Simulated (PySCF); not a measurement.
Si(H)2(vinyl)2 (C4H8Si), SMILES C=C[SiH2]C=C.

The structure is a stationary point at PBE-D3(BJ)/def2-SVP. The values are those of a single conformer.

Calculation: PBE-D3(BJ)/def2-SVP in PySCF.

Frequencies are harmonic and unscaled.

Computed vibrational spectrum:
```tsv
mode	ν (cm⁻¹)	IR (km/mol)	moving atoms (share of kinetic energy)
1	68	0.0	C 58 %, H 28 %, Si 15 %
2	73	0.0	C 54 %, H 36 %, Si 10 %
3	180	0.2	H 50 %, C 34 %, Si 16 %
4	261	0.1	C 67 %, H 32 %
5	282	1.1	H 50 %, C 39 %, Si 12 %
6	446	1.7	H 81 %, C 17 %
7	509	13.2	H 56 %, C 44 %
8	579	36.4	H 51 %, Si 29 %, C 19 %
9	655	34.4	C 44 %, H 30 %, Si 27 %
10	701	24.8	C 42 %, H 31 %, Si 27 %
11	740	0.6	H 88 %, C 12 %
12	824	268.1	H 82 %, Si 14 %
13	896	69.0	H 95 %
14	942	29.1	H 73 %, C 27 %
15	942	30.3	H 73 %, C 27 %
16	978	4.3	H 83 %, C 16 %
17	979	18.6	H 82 %, C 17 %
18	1004	10.5	H 93 %
19	1008	5.9	H 93 %
20	1228	0.1	H 73 %, C 27 %
21	1229	0.1	H 73 %, C 26 %
22	1370	21.4	H 84 %, C 15 %
23	1370	0.4	H 85 %, C 15 %
24	1618	10.5	C 86 %, H 14 %
25	1621	0.2	C 87 %, H 13 %
26	2140	85.8	H 98 %
27	2147	111.3	H 96 %
28	3045	29.9	H 95 %
29	3045	0.0	H 95 %
30	3062	6.4	H 92 %, C 8 %
31	3063	3.0	H 92 %, C 8 %
32	3138	9.9	H 89 %, C 11 %
33	3138	8.7	H 89 %, C 11 %
```
